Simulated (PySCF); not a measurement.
Gas-phase reaction: 2 H₃SiSiCl₃ = 4 Si + 3 Cl₂ + 3 H₂

Energies from PySCF, thermal terms from the rigid-rotor harmonic-oscillator model, ideal gas at 1 bar. † marks an energy on the PBE0/def2-TZVP geometry and frequencies; other levels use their own. Open shells (unrestricted): Si (multiplicity 3); the rest are closed-shell singlets. Spin-orbit splitting is ignored; it lowers the true energy and changes the entropy of Si. B3LYP is the form with VWN-RPA correlation. H₃SiSiCl₃: computed as isolated molecules; such fragments, hydroxides, amides, oligomers or adducts are transient or little studied in the gas.

| level | ΔH°(298 K), kJ |
|---|---|
| B3LYP/def2-TZVP† | ___ |
| PBE/def2-TZVP† | 2653 |
| PBE0/def2-SVP† | 2757 |
| PBE0/def2-TZVP | 2713 |
| r2SCAN/def2-TZVP† | 2768 |
| LDA/def2-TZVP† | ___ |
| ωB97X-V/def2-TZVP† | ___ |

Task: Fill in the missing entries.

Result: 
- B3LYP/def2-TZVP†, ΔH°(298 K), kJ: 2598
- LDA/def2-TZVP†, ΔH°(298 K), kJ: 2968
- ωB97X-V/def2-TZVP†, ΔH°(298 K), kJ: 2806
